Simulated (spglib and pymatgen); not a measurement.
**HfBrN: a form to analyse**

```
CELL_PARAMETERS angstrom
      1.80225     1.04053    10.06582
     -1.80225     1.04053    10.06582
      0.00000    -2.08106    10.06582
ATOMIC_POSITIONS crystal
  Hf 0.20923 0.20923 0.20923
  Hf 0.79077 0.79077 0.79077
  Br 0.39200 0.39200 0.39200
  Br 0.60800 0.60800 0.60800
  N  0.13823 0.13823 0.13823
  N  0.86177 0.86177 0.86177
```

Task: Give the reciprocal lattice vectors (with 2π) and the volume of the Brillouin zone.

Result: rows in 1/Å:
```
 1.7431   1.0064   0.2081
-1.7431   1.0064   0.2081
 0.0000  -2.0128   0.2081
```

Zone volume 2.190 Å⁻³.

Task: How many irreducible k-points remain of a Γ-centred 8×8×8 mesh, with time reversal?

Result: 65 of 512.

Coordinates from mp-30302 of the Materials Project (computed, not measured). Analysis: spglib and pymatgen, 0.01 Å.
